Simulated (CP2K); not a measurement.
Troubleshooting CP2K: a failed run on Ta2CN (P4/mmm, 4 atoms in the cell). The aim is a self-consistent single point with DFT PBEsol, GPW, DZVP-MOLOPT-SR-GTH basis, GTH-PBE potentials (GTH_POTENTIALS).

The input file:

```
&GLOBAL
  PROJECT ta2cn
  RUN_TYPE ENERGY_FORCE
  PRINT_LEVEL LOW
&END GLOBAL
&FORCE_EVAL
  METHOD Quickstep
  STRESS_TENSOR ANALYTICAL
  &DFT
    BASIS_SET_FILE_NAME BASIS_MOLOPT
    POTENTIAL_FILE_NAME GTH_POTENTIALS
    &QS
      METHOD GPW
      EPS_DEFAULT 1E-10
    &END QS
    &MGRID
      CUTOFF 500
      REL_CUTOFF 50
      NGRIDS 5
    &END MGRID
    &SCF
      SCF_GUESS ATOMIC
      EPS_SCF 1E-6
      MAX_SCF 100
      ADDED_MOS 7
      &DIAGONALIZATION
        ALGORITHM STANDARD
      &END DIAGONALIZATION
      &MIXING
        METHOD BROYDEN_MIXING
        ALPHA 0.3
        NBUFFER 8
        BETA 1.5
      &END MIXING
      &SMEAR ON
        METHOD GAUSSIAN
        SIGMA [eV] 0.05
      &END SMEAR
    &END SCF
    &KPOINTS
      SCHEME MONKHORST-PACK 7 7 5
    &END KPOINTS
    &XC
      &XC_FUNCTIONAL
        &PBE
          PARAMETRIZATION PBESOL
        &END PBE
      &END XC_FUNCTIONAL
    &END XC
    &PRINT
      &MO
        EIGENVALUES T
        OCCUPATION_NUMBERS T
        NDIGITS 8
        FILENAME mo
        &EACH
          QS_SCF 0
        &END EACH
        ADD_LAST NUMERIC
      &END MO
      &MULLIKEN OFF
      &END MULLIKEN
    &END PRINT
  &END DFT
  &SUBSYS
    &CELL
      A 3.14677000 0.00000000 0.00000000
      B 0.00000000 3.14677000 0.00000000
      C 0.00000000 0.00000000 4.45770000
      PERIODIC XYZ
    &END CELL
    &COORD
      SCALED
      Ta       0.00000000     0.00000000     0.00000000
      Ta       0.50000000     0.50000000     0.50000000
      C        0.00000000     0.00000000     0.50000000
      N        0.50000000     0.50000000     0.00000000
    &END COORD
    &KIND Ta
      BASIS_SET DZVP-MOLOPT-SR-GTH-q13
      POTENTIAL GTH_PBE-q13
    &END KIND
    &KIND C
      BASIS_SET DZVP-MOLOPT-SR-GTH-q4
      POTENTIAL GTH-PBE-q4
    &END KIND
    &KIND N
      BASIS_SET DZVP-MOLOPT-SR-GTH-q5
      POTENTIAL GTH-PBE-q5
    &END KIND
  &END SUBSYS
  &PRINT
    &FORCES ON
    &END FORCES
    &STRESS_TENSOR ON
    &END STRESS_TENSOR
  &END PRINT
&END FORCE_EVAL
```

Output (repeated stretches shortened):

```
 GLOBAL| Method name                                                        CP2K
 GLOBAL| Project name                                                      ta2cn
 GLOBAL| Run type                                                   ENERGY_FORCE

 *******************************************************************************
 *   ___                                                                       *
 *  /   \                                                                      *
 * [ABORT]                                                                     *
 *  \___/      An invalid potential type <GTH_PBE-q13> was specified for the   *
 *    |                               atomic kind <Ta                          *
 *  O/|                                                                        *
 * /| |                                                                        *
 * / \                                                    qs_kind_types.F:2685 *
 *******************************************************************************

 ===== Routine Calling Stack =====

            3 read_qs_kind
            2 create_qs_kind_set
            1 CP2K
Abort(1) on node 0 (rank 0 in comm 0): application called MPI_Abort(MPI_COMM_WORLD, 1) - process 0
```

### Question
From the messages shown, name the fault and mend the input.

### Answer
The fault is a basis or potential name that is not in the library file. The name must match an entry for that element. To fix it, correct the name. The program stopped before any SCF iteration.

An input that runs soundly differs in these lines (not the only fix; some lines may just follow from the change or write a value another way):
```diff
-      POTENTIAL GTH_PBE-q13
+      POTENTIAL GTH-PBE-q13
```

With that input, the run converged in 15 iterations: free energy E − TS -3593.4541 eV; Fermi level (on the code's own zero) 15.35 eV; pressure -12.39 GPa (DFT PBEsol, GPW, DZVP-MOLOPT-SR-GTH basis, GTH-PBE potentials (GTH_POTENTIALS)).

On the sound input: the starting cell comes from a database of computed structures (which also holds hypothetical and non-ambient phases and stackings), without a prior relaxation at this level. Spin polarisation is off; with an odd number of electrons in the cell that forces a metal, and a magnetic state may lie lower. Values carry the incompleteness of an atom-centred basis. The potentials were made for another functional than the one used. With a pressure of about -12 GPa the cell is away from its equilibrium volume at this level.
